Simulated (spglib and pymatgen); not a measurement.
```cif
data_F24Fe4Pb6
_chemical_formula_sum 'Fe4 Pb6 F24'
_space_group_name_H-M_alt 'P-1'
_space_group_IT_number 2
_space_group_name_Hall '-P 1'
_cell_length_a 7.34558
_cell_length_b 7.55541
_cell_length_c 9.81422
_cell_angle_alpha 109.823
_cell_angle_beta 108.153
_cell_angle_gamma 95.453
loop_
_atom_site_label
_atom_site_type_symbol
_atom_site_symmetry_multiplicity
_atom_site_Wyckoff_symbol
_atom_site_fract_x
_atom_site_fract_y
_atom_site_fract_z
_atom_site_occupancy
Fe1 Fe 2 i 0.33270 0.26740 0.56820 1
Fe2 Fe 2 i 0.00510 0.20580 0.79270 1
Pb1 Pb 2 i 0.41060 0.76240 0.02990 1
Pb2 Pb 2 i 0.77480 0.21980 0.38510 1
Pb3 Pb 2 i 0.19270 0.31630 0.20100 1
F1 F 2 i 0.85950 0.32640 0.20520 1
F2 F 2 i 0.48380 0.11250 0.14170 1
F3 F 2 i 0.44280 0.09780 0.65660 1
F4 F 2 i 0.17280 0.42040 0.47220 1
F5 F 2 i 0.48700 0.29760 0.45150 1
F6 F 2 i 0.11480 0.85880 0.07570 1
F7 F 2 i 0.81780 0.57900 0.02730 1
F8 F 2 i 0.20330 0.06440 0.84240 1
F9 F 2 i 0.17920 0.64980 0.27290 1
F10 F 2 i 0.15750 0.04360 0.37410 1
F11 F 2 i 0.11110 0.23570 0.63960 1
F12 F 2 i 0.52530 0.51180 0.24670 1
```

Task: Treat the ions as point charges Fe +3, Pb +2, F -1: what are the Madelung potentials and the lattice sum per formula unit?

Result: Ewald energy -215.88 eV per Fe2Pb3F12 (-20829 kJ/mol). Potentials: Fe (2i at 0.333, 0.267, 0.568) -30.32 V, Fe (2i at 0.005, 0.206, 0.793) -30.17 V, Pb (2i at 0.411, 0.762, 0.030) -19.06 V, Pb (2i at 0.775, 0.220, 0.385) -18.69 V, Pb (2i at 0.193, 0.316, 0.201) -18.60 V, F (2i at 0.860, 0.326, 0.205) 8.42 V, F (2i at 0.484, 0.112, 0.142) 8.08 V, F (2i at 0.443, 0.098, 0.657) 11.98 V, F (2i at 0.173, 0.420, 0.472) 11.36 V, F (2i at 0.487, 0.298, 0.452) 11.29 V, F (2i at 0.115, 0.859, 0.076) 11.37 V, F (2i at 0.818, 0.579, 0.027) 11.82 V, F (2i at 0.203, 0.064, 0.842) 11.48 V, F (2i at 0.179, 0.650, 0.273) 11.48 V, F (2i at 0.158, 0.044, 0.374) 14.18 V, F (2i at 0.111, 0.236, 0.640) 14.68 V, F (2i at 0.525, 0.512, 0.247) 11.44 V (zero of potential: the cell average). This is the point-charge term alone, without repulsion, polarisation or covalency.

Structure: Materials Project mp-28700, relaxed with DFT. By spglib and pymatgen, symprec 0.01 Å.
